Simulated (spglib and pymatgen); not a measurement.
## Cs$_{2}$KTiF$_{6}$ in Fm-3m

Space group Fm-3m (No. 225); a = 9.252 Å, b = 9.252 Å, c = 9.252 Å, α = 90.00°, β = 90.00°, γ = 90.00°

| atom | site | symmetry | x | y | z |
|---|---|---|---|---|---|
| K | 4b | m-3m | 0.5000 | 0.5000 | 0.5000 |
| Cs | 8c | -43m | 0.2500 | 0.2500 | 0.2500 |
| Ti | 4a | m-3m | 0.0000 | 0.0000 | 0.0000 |
| F | 24e | 4m.m | 0.0000 | 0.0000 | 0.2165 |

### Question
How many optical modes are there at Γ, of which symmetry, and which show in IR and Raman spectra?

### Answer
Point group m-3m, 10 atoms in the primitive cell, 30 modes. Γ = A1g + Eg + T1g + 2T2g + 5T1u + T2u. Acoustic: T1u. IR active: 4T1u. Raman active: A1g + Eg + 2T2g. Silent: T1g + T2u. (Labels as in phonopy's character tables, standard setting.)

The structure is the DFT-relaxed one (GGA, GGA+U or r2SCAN) of Materials Project entry mp-6178. Analysis: spglib and pymatgen, 0.01 Å.
